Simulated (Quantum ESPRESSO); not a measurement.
**Input and output of a self-consistent single point for InGa2N3 (Cmc2_1, 12 atoms in the cell) (Quantum ESPRESSO)**

Computed with LDA (PW92), PseudoDojo standard norm-conserving (LDA) pseudopotentials (plane waves; Quantum ESPRESSO).

Input:

```fortran
&CONTROL
  calculation = 'scf',
  prefix = 'run',
  outdir = './tmp',
  pseudo_dir = './',
  verbosity = 'high',
  tprnfor = .true.,
  tstress = .true.,
/
&SYSTEM
  ibrav = 9,
  A = 10.008680000,
  B = 5.773040000,
  C = 5.390300000,
  nat = 12,
  ntyp = 3,
  ecutwfc = 85,
  occupations = 'fixed',
  nbnd = 58,
/
&ELECTRONS
  conv_thr = 1.0d-10,
  mixing_beta = 0.4,
/
ATOMIC_SPECIES
In   114.8180  In.upf
Ga    69.7230  Ga.upf
N     14.0070  N.upf
ATOMIC_POSITIONS {bohr}
In   -9.456832034    1.906319828  -10.081272965
In   -9.456832034   -1.906319828   -4.988177600
Ga   -3.224212314    1.782388311  -10.110609194
Ga  -15.689451755   -1.782388311   -5.017513830
Ga  -15.689451755    1.782388311  -10.110609194
Ga   -3.224212314   -1.782388311   -5.017513830
N    -3.409187948    1.673839139   -3.655620129
N   -15.504476121   -1.673839139   -8.748715494
N   -15.504476121    1.673839139   -3.655620129
N    -3.409187948   -1.673839139   -8.748715494
N    -9.456832034    2.100726485   -4.027517953
N    -9.456832034   -2.100726485   -9.120613317
K_POINTS {automatic}
3 3 3  0 0 0
```

Output (repeated stretches shortened):

```
     G-vector sticks info
     --------------------
     sticks:   dense  smooth     PW     G-vecs:    dense   smooth      PW
     Sum        2787    2787    761               111153   111153   15887

     bravais-lattice index     =            9
     lattice parameter (alat)  =      18.9137  a.u.
     unit-cell volume          =    1050.8988 (a.u.)^3
     number of atoms/cell      =           12
     number of atomic types    =            3
     number of electrons       =       108.00
     number of Kohn-Sham states=           58
     kinetic-energy cutoff     =      85.0000  Ry
     charge density cutoff     =     340.0000  Ry
     scf convergence threshold =      1.0E-10
     mixing beta               =       0.4000
     number of iterations used =            8  plain     mixing
     Exchange-correlation= SLA  PW   NOGX NOGC
                           (   1   4   0   0   0   0   0)

     crystal axes: (cart. coord. in units of alat)
               a(1) = (   0.500000   0.288402   0.000000 )
               a(2) = (  -0.500000   0.288402   0.000000 )
               a(3) = (   0.000000   0.000000   0.538563 )

     reciprocal axes: (cart. coord. in units 2 pi/alat)
               b(1) = (  1.000000  1.733693 -0.000000 )
               b(2) = ( -1.000000  1.733693  0.000000 )
               b(3) = (  0.000000 -0.000000  1.856795 )

     ./In.upf
     Pseudo is Norm-conserving + core correction, Zval = 13.0
     Using radial grid of 1894 points,  6 beta functions with:

     ./Ga.upf
     Pseudo is Norm-conserving + core correction, Zval = 13.0
     Using radial grid of 1858 points,  6 beta functions with:

     ./N.upf
     Pseudo is Norm-conserving + core correction, Zval =  5.0
     Using radial grid of 1058 points,  4 beta functions with:

     atomic species   valence    mass     pseudopotential
     In               13.00   114.81800     In( 1.00)
     Ga               13.00    69.72300     Ga( 1.00)
   [... lines left out ...]
         8        N      tau(   8) = ( -0.9731800  0.6663200 -0.8588800  )
         9        N      tau(   9) = ( -0.6663200  0.9731800 -0.3588800  )
        10        N      tau(  10) = ( -0.3336800  0.0268200 -0.8588800  )
        11        N      tau(  11) = ( -0.3074400  0.6925600 -0.3953900  )
        12        N      tau(  12) = ( -0.6925600  0.3074400 -0.8953900  )

     number of k points=     8
                       cart. coord. in units 2pi/alat
        k(    1) = (   0.0000000   0.0000000   0.0000000), wk =   0.0740741
        k(    2) = (   0.0000000   0.0000000   0.6189315), wk =   0.1481481
        k(    3) = (  -0.3333333   0.5778977   0.0000000), wk =   0.2962963
        k(    4) = (  -0.3333333   0.5778977   0.6189315), wk =   0.5925926
        k(    5) = (   0.0000000   1.1557954   0.0000000), wk =   0.1481481
        k(    6) = (   0.0000000   1.1557954   0.6189315), wk =   0.2962963
        k(    7) = (   0.6666667  -0.0000000   0.0000000), wk =   0.1481481
        k(    8) = (   0.6666667  -0.0000000   0.6189315), wk =   0.2962963

     Dense  grid:   111153 G-vectors     FFT dimensions: (  72,  72,  60)

     Initial potential from superposition of free atoms

     starting charge     107.9859, renormalised to     108.0000
     Self-consistent Calculation

     iteration #  1     ecut=    85.00 Ry     beta= 0.40
     Davidson diagonalization with overlap

---- Real-time Memory Report at c_bands before calling an iterative solver
           238 MiB given to the printing process from OS
           204 MiB allocation reported by mallinfo(arena+hblkhd)
------------------
     ethr =  1.00E-02,  avg # of iterations =  2.0

     total energy              =    -999.75923934 Ry
     estimated scf accuracy    <       3.21400661 Ry

     iteration #  2     ecut=    85.00 Ry     beta= 0.40
     Davidson diagonalization with overlap

---- Real-time Memory Report at c_bands before calling an iterative solver
           275 MiB given to the printing process from OS
           238 MiB allocation reported by mallinfo(arena+hblkhd)
------------------
     ethr =  2.98E-03,  avg # of iterations =  2.0

     total energy              =   -1000.61854353 Ry
     estimated scf accuracy    <       0.16676450 Ry

     iteration #  3     ecut=    85.00 Ry     beta= 0.40
   [... lines left out ...]
------------------
     ethr =  1.54E-04,  avg # of iterations =  5.8

     total energy              =   -1000.61378710 Ry
     estimated scf accuracy    <       0.03937811 Ry

   [... 10 blocks of this kind left out ...]

     iteration # 14     ecut=    85.00 Ry     beta= 0.40
     Davidson diagonalization with overlap

---- Real-time Memory Report at c_bands before calling an iterative solver
           293 MiB given to the printing process from OS
           290 MiB allocation reported by mallinfo(arena+hblkhd)
------------------
     ethr =  1.44E-12,  avg # of iterations =  2.0

     total energy              =   -1000.62469258 Ry
     estimated scf accuracy    <          1.1E-10 Ry

     iteration # 15     ecut=    85.00 Ry     beta= 0.40
     Davidson diagonalization with overlap

---- Real-time Memory Report at c_bands before calling an iterative solver
           293 MiB given to the printing process from OS
           290 MiB allocation reported by mallinfo(arena+hblkhd)
------------------
     ethr =  1.06E-13,  avg # of iterations =  4.0
     End of self-consistent calculation

          k = 0.0000 0.0000 0.0000 ( 13807 PWs)   bands (ev):

    -5.5197  -5.1499  -5.0682  -5.0645  -5.0215  -5.0172  -3.9082  -3.8923
    -3.8846  -3.8787  -3.8321  -3.8256  -3.8222  -3.7371  -3.7333  -3.7053
    -3.7015  -3.6932  -3.6874  -3.6622  -3.6484  -3.6441  -3.6197  -3.5954
    -3.5513  -3.5397  -3.4800  -3.4753  -3.4278  -3.4079  -3.3279  -1.9336
    -1.5985  -1.5929  -1.4039  -1.4004   3.1198   3.9750   4.0025   4.8061
     4.8562   5.2631   5.2788   6.7234   6.7723   7.1456   7.1462   7.1559
     7.1943   8.7158   8.7350   9.6007   9.6357   9.6376  10.5536  12.9667
    14.7100  14.7478

     occupation numbers
     1.0000   1.0000   1.0000   1.0000   1.0000   1.0000   1.0000   1.0000
     1.0000   1.0000   1.0000   1.0000   1.0000   1.0000   1.0000   1.0000
     1.0000   1.0000   1.0000   1.0000   1.0000   1.0000   1.0000   1.0000
     1.0000   1.0000   1.0000   1.0000   1.0000   1.0000   1.0000   1.0000
     1.0000   1.0000   1.0000   1.0000   1.0000   1.0000   1.0000   1.0000
     1.0000   1.0000   1.0000   1.0000   1.0000   1.0000   1.0000   1.0000
     1.0000   1.0000   1.0000   1.0000   1.0000   1.0000   0.0000   0.0000
     0.0000   0.0000

          k = 0.0000 0.0000 0.6189 ( 13900 PWs)   bands (ev):

    -5.3390  -5.1552  -5.0475  -5.0457  -4.9779  -4.9634  -3.8820  -3.8791
    -3.8602  -3.8467  -3.8029  -3.7945  -3.7764  -3.7669  -3.7641  -3.7358
    -3.6929  -3.6840  -3.6809  -3.6719  -3.6647  -3.6327  -3.6085  -3.6018
    -3.5628  -3.5596  -3.4873  -3.4371  -3.4288  -3.4239  -3.3585  -2.7642
    -1.5729  -1.5701  -1.4349  -1.4325   3.4927   3.4933   4.4472   4.5744
     4.7862   5.2982   5.3364   6.4313   6.4678   7.3790   7.6924   7.7340
     8.3202   8.3240   8.9471   8.9571   9.3865   9.3971  12.2151  13.0951
    15.4019  15.7424

     occupation numbers
     1.0000   1.0000   1.0000   1.0000   1.0000   1.0000   1.0000   1.0000
     1.0000   1.0000   1.0000   1.0000   1.0000   1.0000   1.0000   1.0000
     1.0000   1.0000   1.0000   1.0000   1.0000   1.0000   1.0000   1.0000
     1.0000   1.0000   1.0000   1.0000   1.0000   1.0000   1.0000   1.0000
   [... lines left out ...]
     highest occupied, lowest unoccupied level (ev):     9.6376   10.5536
!    total energy              =   -1000.62469258 Ry
   [... lines left out ...]

     convergence has been achieved in  15 iterations

     Forces acting on atoms (cartesian axes, Ry/au):

     atom    1 type  1   force =     0.00000000   -0.00016381   -0.00119326
     atom    2 type  1   force =    -0.00000000    0.00016381   -0.00119326
     atom    3 type  2   force =     0.00014596   -0.00002183    0.00014310
     atom    4 type  2   force =    -0.00014596    0.00002183    0.00014310
     atom    5 type  2   force =    -0.00014596   -0.00002183    0.00014310
     atom    6 type  2   force =     0.00014596    0.00002183    0.00014310
     atom    7 type  3   force =     0.00157954    0.00095888   -0.00068026
     atom    8 type  3   force =    -0.00157954   -0.00095888   -0.00068026
     atom    9 type  3   force =    -0.00157954    0.00095888   -0.00068026
     atom   10 type  3   force =     0.00157954   -0.00095888   -0.00068026
     atom   11 type  3   force =     0.00000000   -0.00128609    0.00226759
     atom   12 type  3   force =    -0.00000000    0.00128609    0.00226759

     Total force =     0.005672     Total SCF correction =     0.000002

          total   stress  (Ry/bohr**3)                   (kbar)     P=      -97.73
  -0.00067145   0.00000000   0.00000000          -98.77        0.00        0.00
   0.00000000  -0.00066771   0.00000000            0.00      -98.22        0.00
   0.00000000   0.00000000  -0.00065384            0.00        0.00      -96.18

   JOB DONE.
```

The run converged in 15 iterations.

The starting cell comes from a database of computed structures (which also holds hypothetical and non-ambient phases and stackings), without a prior relaxation at this level. With a pressure of about -10 GPa the cell is away from its equilibrium volume at this level.

Cost on one core of a shared machine: roughly 2 min.
